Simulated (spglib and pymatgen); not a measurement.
A powder of ZnCdS2 is tetragonal.

Simulated powder pattern, Cu Kα, λ = 1.54184 Å (kinematic, ideal powder, no thermal factors, no anomalous dispersion; the 18 strongest lines at most, above 1 %, up to 2θ = 90°):

```csv
2θ (°),I/Imax (%)
22.48,3.9
27.42,100
31.28,6.8
32.01,12
35.74,3.7
45.36,38
45.90,19
53.35,14
54.30,28
56.59,5.2
65.26,2.8
66.93,5.8
72.97,11
73.77,5.3
74.54,2.5
83.43,5.6
84.58,12
89.11,3.1
```

Question: What lattice and cell parameters give these lines?

Answer: Centring P, a = 3.954 Å, b = 3.954 Å, c = 5.719 Å, α = 90.00°, β = 90.00°, γ = 90.00°. Lines: 22.48° (100), 27.42° (101), 31.28° (002), 32.01° (110), 35.74° (111), 45.36° (112), 45.90° (200), 53.35° (103), 54.30° (211), 56.59° (202), 65.26° (004), 66.93° (220), 72.97° (213), 73.77° (301), 74.54° (114), 83.43° (204), 84.58° (312), 89.11° (105). The structure behind the pattern has space group P-4m2 (No. 115); the lines alone need not fix it.

Coordinates from mp-971712 of the Materials Project (computed, not measured). Worked out with spglib and pymatgen to 0.01 Å.
